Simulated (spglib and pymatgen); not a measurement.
**TbSbPd in P6₃/mmc**

Space group P6₃/mmc (No. 194); a = b = 4.5815 Å, c = 7.6459 Å, α = β = 90.00°, γ = 120.00°

```json
[
 {"atom": "Tb", "site": "2a", "symmetry": "-3m.", "x": "0.0000", "y": "0.0000", "z": "0.0000"},
 {"atom": "Sb", "site": "2c", "symmetry": "-6m2", "x": "0.3333", "y": "0.6667", "z": "0.2500"},
 {"atom": "Pd", "site": "2d", "symmetry": "-6m2", "x": "0.6667", "y": "0.3333", "z": "0.2500"}
]
```

### Question
Expand the sites to the full conventional cell.

### Answer
6 atoms, in fractional coordinates:

```tsv
atom	x	y	z
Tb	0.0000	0.0000	0.0000
Tb	0.0000	0.0000	0.5000
Sb	0.3333	0.6667	0.2500
Sb	0.6667	0.3333	0.7500
Pd	0.3333	0.6667	0.7500
Pd	0.6667	0.3333	0.2500
```

Structure: Materials Project mp-1019315, relaxed with DFT. Analysis: spglib and pymatgen, 0.01 Å.
